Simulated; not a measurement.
Consider the energy of configuration A over configuration B. The value is E(A) − E(B).

Cell A: a slab of composition Ti20N20O, 41 atoms, square cell of 5.99 Å (35.9 Å²), symmetry Cm, 10.8 Å thick under 16 Å of vacuum, in-plane vectors held at the given values, so it may be strained; planes from bottom to top: Ti4N4 × 4 | Ti3N3O | Ti | N, its two faces unlike (dipole correction applied); a model cell; partly filled levels (a metallic host or states in the gap) with PBE; spin state with PBE: run without spin, k-point mesh 4×4×1.
```xyz
41
Lattice="5.9892 0.0000 0.0000 0.0000 5.9892 0.0000 0.0000 0.0000 26.3200" Properties=species:S:1:pos:R:3 pbc="T T T"
Ti    -0.0011    -0.0011     8.0790
N      1.4963     1.4963     7.9136
Ti    -0.0011     2.9932     8.0846
N      1.4952     4.4889     7.9023
Ti     2.9932    -0.0011     8.0846
N      4.4889     1.4952     7.9023
Ti     2.9929     2.9929     8.0885
N      4.4899     4.4899     7.9117
Ti     1.4996     1.4996    10.1037
N     -0.0023    -0.0023    10.0479
Ti     1.4996     4.4857    10.0885
N     -0.0029     2.9940    10.0950
Ti     4.4857     1.4996    10.0885
N      2.9940    -0.0029    10.0950
Ti     4.4855     4.4855    10.0936
N      2.9928     2.9928    10.0865
Ti    -0.0015    -0.0015    12.1409
N      1.4935     1.4935    12.2206
Ti    -0.0071     2.9998    12.2384
N      1.4971     4.4896    12.2240
Ti     2.9998    -0.0071    12.2384
N      4.4896     1.4971    12.2240
Ti     2.9950     2.9950    12.1954
N      4.4908     4.4908    12.2113
Ti     1.4557     1.4557    14.2974
N      0.0063     0.0063    14.2801
Ti     1.4430     4.5411    14.3597
N      0.0007     2.9921    14.3529
Ti     4.5411     1.4430    14.3597
N      2.9921     0.0007    14.3529
Ti     4.5297     4.5297    14.3419
N      2.9925     2.9925    14.3639
Ti     0.0071     0.0071    17.0184
N      0.0536     0.0536    18.6619
Ti    -0.0711     3.0418    16.3662
N      1.5392     4.4490    16.4850
Ti     3.0418    -0.0711    16.3662
N      4.4490     1.5392    16.4850
Ti     3.0133     3.0133    16.3428
N      4.4620     4.4620    16.4969
O      1.5188     1.5188    16.4309
```

Cell B: a slab of composition Ti20N20O, 41 atoms, square cell of 5.99 Å (35.9 Å²), symmetry P4mm, 10.7 Å thick under 16 Å of vacuum, in-plane vectors held at the given values, so it may be strained; planes from bottom to top: Ti4N4 × 4 | Ti3N4 | Ti | O, its two faces unlike (dipole correction applied); a model cell; partly filled levels (a metallic host or states in the gap) with PBE; spin state with PBE: run without spin, k-point mesh 4×4×1.
```yaml
crystal:
  lattice:
    - [5.98919, 0.00000, 0.00000]
    - [0.00000, 5.98919, 0.00000]
    - [0.00000, 0.00000, 26.32000]
  atoms:
    - { symbol: Ti, position: [0.00000, 0.00000, 0.30697] }
    - { symbol: N, position: [0.25010, 0.25010, 0.30039] }
    - { symbol: Ti, position: [0.00000, 0.50000, 0.30714] }
    - { symbol: N, position: [0.25010, 0.74990, 0.30039] }
    - { symbol: Ti, position: [0.50000, 0.00000, 0.30714] }
    - { symbol: N, position: [0.74990, 0.25010, 0.30039] }
    - { symbol: Ti, position: [0.50000, 0.50000, 0.30724] }
    - { symbol: N, position: [0.74990, 0.74990, 0.30039] }
    - { symbol: Ti, position: [0.25059, 0.25059, 0.38336] }
    - { symbol: N, position: [0.00000, 0.00000, 0.38191] }
    - { symbol: Ti, position: [0.25059, 0.74941, 0.38336] }
    - { symbol: N, position: [0.00000, 0.50000, 0.38359] }
    - { symbol: Ti, position: [0.74941, 0.25059, 0.38336] }
    - { symbol: N, position: [0.50000, 0.00000, 0.38359] }
    - { symbol: Ti, position: [0.74941, 0.74941, 0.38336] }
    - { symbol: N, position: [0.50000, 0.50000, 0.38318] }
    - { symbol: Ti, position: [0.00000, 0.00000, 0.46167] }
    - { symbol: N, position: [0.24980, 0.24980, 0.46420] }
    - { symbol: Ti, position: [0.00000, 0.50000, 0.46473] }
    - { symbol: N, position: [0.24980, 0.75020, 0.46420] }
    - { symbol: Ti, position: [0.50000, 0.00000, 0.46473] }
    - { symbol: N, position: [0.75020, 0.24980, 0.46420] }
    - { symbol: Ti, position: [0.50000, 0.50000, 0.46347] }
    - { symbol: N, position: [0.75020, 0.75020, 0.46420] }
    - { symbol: Ti, position: [0.24352, 0.24352, 0.54520] }
    - { symbol: N, position: [0.00000, 0.00000, 0.54338] }
    - { symbol: Ti, position: [0.24352, 0.75648, 0.54520] }
    - { symbol: N, position: [0.00000, 0.50000, 0.54485] }
    - { symbol: Ti, position: [0.75648, 0.24352, 0.54520] }
    - { symbol: N, position: [0.50000, 0.00000, 0.54485] }
    - { symbol: Ti, position: [0.75648, 0.75648, 0.54520] }
    - { symbol: N, position: [0.50000, 0.50000, 0.54614] }
    - { symbol: Ti, position: [0.00000, 0.00000, 0.64618] }
    - { symbol: N, position: [0.25297, 0.25297, 0.62626] }
    - { symbol: Ti, position: [0.00000, 0.50000, 0.62113] }
    - { symbol: N, position: [0.25297, 0.74703, 0.62626] }
    - { symbol: Ti, position: [0.50000, 0.00000, 0.62113] }
    - { symbol: N, position: [0.74703, 0.25297, 0.62626] }
    - { symbol: Ti, position: [0.50000, 0.50000, 0.62140] }
    - { symbol: N, position: [0.74703, 0.74703, 0.62626] }
    - { symbol: O, position: [0.00000, 0.00000, 0.70824] }
```

Plane-wave PAW calculations with the program, its default PAW set, cutoff 420 eV, 500 eV for r2SCAN. The structures are at rest with PBE, within the held lattices; other levels are single points on them. Neutral cells; Fermi-Dirac smearing of at most 0.05 eV in the solids, energies taken to zero width. The lattices are those relaxed with PBE or held as stated, so at other levels the solids can be strained, which adds to the spread. Larger cells are relaxed from a start prepared with the learned potential CHGNet, on a coarser mesh till forces fall under 0.03 eV/Å, which some starts already meet. A dispersion term (D3(BJ), or D4 for r2SCAN) was computed beside these levels and is taken off wherever the name lacks it. Nuclei at rest; no vibrational terms. The structures are the rest points that the relaxations reached, not proven lowest. Values are for these cell sizes. Cell A has symmetry Cm and got no random move, so less symmetric positions, which may lie lower, weren't tried. Cell B has symmetry P4mm and got no random move, so less symmetric positions, which may lie lower, weren't tried.

Question: What value does r2SCAN give?

Answer: 2.99 eV for A less B, so B lies lower.

Question: What do the other levels give, and how wide is the spread?

Answer: 
| Method | value (eV) | less r2SCAN |
|---|---|---|
| PBE | 2.93 | -0.06 |

The levels span 0.06 eV, from PBE (2.93) to r2SCAN (2.99).
